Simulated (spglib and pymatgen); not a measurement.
Si(PbSe2)2: a form to analyse

Here is the system:

```xyz
28
Lattice="8.6902 0.0000 0.0000 0.0000 7.2862 0.0000 -4.2874 0.0000 13.1692" Properties=species:S:1:pos:R:3 pbc="T T T"
Si     3.2615     1.8001    11.2684
Si     1.1414     5.4861     1.9008
Si    -1.0023     5.4433     8.4855
Si     5.4052     1.8430     4.6838
Pb     1.1205     1.0269     8.3964
Pb     3.2824     6.2593     4.7728
Pb     1.1387     4.6700    11.3574
Pb     3.2642     2.6162     1.8118
Pb     5.5189     1.0712     8.2547
Pb    -1.1161     6.2150     4.9145
Pb    -3.2598     4.7143    11.4991
Pb     7.6626     2.5719     1.6701
Se    -3.4804     1.9337    12.4412
Se     7.8832     5.3525     0.7280
Se     5.7395     5.5768     7.3126
Se    -1.3367     1.7094     5.8566
Se     5.3345     0.1686     3.1368
Se    -0.9317     7.1176    10.0325
Se     1.2120     3.8117     3.4478
Se     3.1909     3.4745     9.7214
Se     1.1990     0.1379     3.0857
Se     3.2038     7.1483    10.0835
Se     5.3475     3.7810     3.4989
Se    -0.9447     3.5052     9.6703
Se     3.5589     1.6388     6.0174
Se     0.8439     5.6474     7.1518
Se     2.9876     5.2819     0.5672
Se     1.4152     2.0043    12.6020
```

**Question.** Reduce this cell to its standard setting and name the space group.

**Answer.** Monoclinic, point group 2/m, Pearson symbol mP28; the primitive cell holds 28 atoms. Sites, in one of the equivalent choices of origin:

Space group P2₁/c (No. 14); a = 8.6902 Å, b = 7.2862 Å, c = 13.8495 Å, α = γ = 90.00°, β = 108.03°

```json
[
 {"atom": "Si", "site": "4e", "symmetry": "1", "x": "0.2026", "y": "0.7529", "z": "0.1443"},
 {"atom": "Pb", "site": "4e", "symmetry": "1", "x": "0.4435", "y": "0.3591", "z": "0.1376"},
 {"atom": "Pb", "site": "4e", "symmetry": "1", "x": "0.0557", "y": "0.8530", "z": "0.3732"},
 {"atom": "Se", "site": "4e", "symmetry": "1", "x": "0.0656", "y": "0.2346", "z": "0.4447"},
 {"atom": "Se", "site": "4e", "symmetry": "1", "x": "0.7314", "y": "0.0231", "z": "0.2382"},
 {"atom": "Se", "site": "4e", "symmetry": "1", "x": "0.2536", "y": "0.0189", "z": "0.2343"},
 {"atom": "Se", "site": "4e", "symmetry": "1", "x": "0.3650", "y": "0.7249", "z": "0.0431"}
]
```

Structure: Materials Project mp-27532, relaxed with DFT. Analysis: spglib and pymatgen, 0.01 Å.
